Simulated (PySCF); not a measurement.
Job for PySCF: R-M06-2X/6-31G* on GeH4Se2 (SMILES [SeH][GeH2][SeH]), a point of a torsion scan.

```python
from pyscf import gto, scf, dft, mp
from pyscf.data.elements import chemcore

mol = gto.M(
    atom='''
    Se   -1.89975556    0.90222162   -0.09176733
    Ge   -0.23517621   -0.74371678    0.07735440
    Se    1.51276973   -0.19470083    1.53644384
    H    -0.98874758    1.98674926    0.16616511
    H     0.41520125   -1.00533864   -1.26989311
    H    -0.92110003   -2.03189610    0.49947317
    H     0.63994866   -0.04183636    2.67227575
    ''',
    basis='6-31g*',
    cart=True,
    charge=0, spin=0, verbose=3, max_memory=1800)
mf = dft.RKS(mol, xc='m062x')
mf.conv_tol = 1e-8
mf.max_cycle = 100
mf.kernel()
if not mf.converged:
    mf = mf.newton().run(mf.mo_coeff, mf.mo_occ)
```

Question: What total energy does the run end on?

Answer: -6881.7036 hartree.
